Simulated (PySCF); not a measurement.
Gas-phase reaction: 2 B + 2 BOF = B2O2 + 2 BF

Energies from PySCF, thermal terms from the rigid-rotor harmonic-oscillator model, ideal gas at 1 bar. Table values come from the NASA 1993 polynomials. After a fit of one offset per element over all species, the range-separated, M06-2X, PBE0/def2-QZVP and CCSD(T)/def2-TZVPP enthalpies, where run, lie to one side of the table for BOF (+19 kJ/mol): a fault of the table's entry, another state or a shared error of the levels is possible; this was not checked at source. † marks an energy on the PBE0/def2-TZVP geometry and frequencies; other levels use their own. CCSD(T) freezes the core. 6-31G* has spherical d functions here. Open shells (unrestricted): B (multiplicity 2, electronic degeneracy 6); the rest are closed-shell singlets. Spin-orbit splitting is ignored; it lowers the true energy and changes the entropy of B. B3LYP is the form with VWN-RPA correlation. For this reaction the table lies outside the span of B3LYP, CCSD(T), M06-2X, MP2, PBE0, r2SCAN, ωB97M-V, ωB97X-V in their largest bases here; which side is off was not settled. CCSD(T) isn't extrapolated to the basis-set limit; its ΔH°(298 K) is -647.3 kJ in def2-SVP and -637.0 kJ in def2-TZVPP. The harmonic model lacks anharmonicity and excited electronic states, which grow with temperature; levels with a mode under 35 cm⁻¹ are left out. The table's entry may be an old estimate for BOF, B2O2, BF (not checked at source). Warning, large T1 diagnostic: B2O2 (CCSD(T)/def2-SVP†).

log10 K (1 bar standard state):

```csv
T (K),table,B3LYP/6-31G*,B3LYP/def2-TZVP†,CCSD(T)/def2-SVP†
500,57.1,61.8,61.4,62.0
800,33.4,36.4,36.2,36.5
1400,16.3,18.2,18.1,18.3
1600,13.5,15.1,15.1,15.2
2500,6.3,7.4,7.4,7.5
```
Ten kJ in ΔG° is worth 1.04 decades in K at 500 K and 0.21 at 2500 K.
